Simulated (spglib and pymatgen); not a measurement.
```
CELL_PARAMETERS angstrom
      3.88083     0.00000     0.00000
      0.00000     3.88083     0.00000
      0.00000     0.00000     3.88083
ATOMIC_POSITIONS crystal
  Ti 0.00000 0.00000 0.00000
  Zn 0.00000 0.50000 0.50000
  Zn 0.50000 0.00000 0.50000
  Zn 0.50000 0.50000 0.00000
```

Q: Give it as an XYZ file.

A: 
```xyz
4
Lattice="3.8808 0.0000 0.0000 0.0000 3.8808 0.0000 0.0000 0.0000 3.8808" Properties=species:S:1:pos:R:3 pbc="T T T"
Ti     0.0000     0.0000     0.0000
Zn     0.0000     1.9404     1.9404
Zn     1.9404     0.0000     1.9404
Zn     1.9404     1.9404     0.0000
```

Coordinates from mp-21289 of the Materials Project (computed, not measured). By spglib and pymatgen, symprec 0.01 Å.
